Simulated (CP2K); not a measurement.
Two runs for the C K edge of 2-fluorocarbonylimidazole. Run A: CP2K XAS_TDP, all-electron GAPW, PBEh(45%), aug-cc-pVDZ, TDA, no relativity. Run B differs in one setting.

First lines with a strength over 0.0015. A:

| atom | energy (eV) | states | strength, one atom |
| --- | --- | --- | --- |
| C2 (bonded to C, F and O) | 283.73 | 1 | 0.0659 |
|  | 288.14 | 1 | 0.0513 |
|  | 289.44 | 1 | 0.0159 |
|  | 289.64 | 1 | 0.0099 |
|  | 290.30 | 1 | 0.0037 |
| C4 (bonded to C and 2 N) | 282.65 | 1 | 0.0286 |
|  | 286.12 | 1 | 0.0323 |
|  | 286.47 | 1 | 0.0059 |
|  | 287.02 | 1 | 0.0050 |
|  | 287.55 | 1 | 0.0070 |
| C6 (bonded to C, N and H) | 282.58 | 1 | 0.0520 |
|  | 283.14 | 1 | 0.0049 |
|  | 285.19 | 1 | 0.0079 |
|  | 285.78 | 1 | 0.0038 |
|  | 286.63 | 1 | 0.0038 |
| C7 (bonded to C, N and H) | 282.19 | 1 | 0.0485 |
|  | 284.98 | 1 | 0.0079 |
|  | 285.26 | 1 | 0.0127 |
|  | 286.27 | 1 | 0.0035 |
|  | 286.79 | 1 | 0.0025 |

B:

| atom | energy (eV) | states | strength, one atom |
| --- | --- | --- | --- |
| C2 (bonded to C, F and O) | 290.39 | 1 | 0.0644 |
|  | 294.80 | 1 | 0.0502 |
|  | 296.10 | 1 | 0.0155 |
|  | 296.30 | 1 | 0.0097 |
|  | 296.96 | 1 | 0.0036 |
| C4 (bonded to C and 2 N) | 288.06 | 1 | 0.0281 |
|  | 291.53 | 1 | 0.0317 |
|  | 291.88 | 1 | 0.0058 |
|  | 292.43 | 1 | 0.0050 |
|  | 292.95 | 1 | 0.0069 |
| C6 (bonded to C, N and H) | 288.32 | 1 | 0.0510 |
|  | 288.88 | 1 | 0.0048 |
|  | 290.93 | 1 | 0.0077 |
|  | 291.52 | 1 | 0.0037 |
|  | 292.37 | 1 | 0.0037 |
| C7 (bonded to C, N and H) | 287.81 | 1 | 0.0476 |
|  | 290.59 | 1 | 0.0077 |
|  | 290.88 | 1 | 0.0125 |
|  | 291.89 | 1 | 0.0034 |
|  | 292.41 | 1 | 0.0025 |

Which was it: the functional, scalar relativity switched on, the basis, GW2X switched on?

GW2X switched on. GW2X shifts an atom's lines together and keeps their spacings. Against PBEh(45%) in aug-cc-pVDZ, the leading lines move by +6.66 eV (C2, to 290.39), +5.41 eV (C4, to 288.06), +5.74 eV (C6, to 288.32) and +5.62 eV (C7, to 287.81).

Wall times in the study that this comes from, which may hold more runs than are used here (CP2K, core-level spectrum, PBEh(45%), all-electron, C4H3FN2O, 11 atoms, basis aug-cc-pVDZ): 2 runs, 50 s to 2.1 min each, on 2 threads of Arm Neoverse V1, shared host.

[Hosts, paths, dates, database ids (printed as entryN), source tags and the programs' standing remarks are cut or masked in the printed files.]
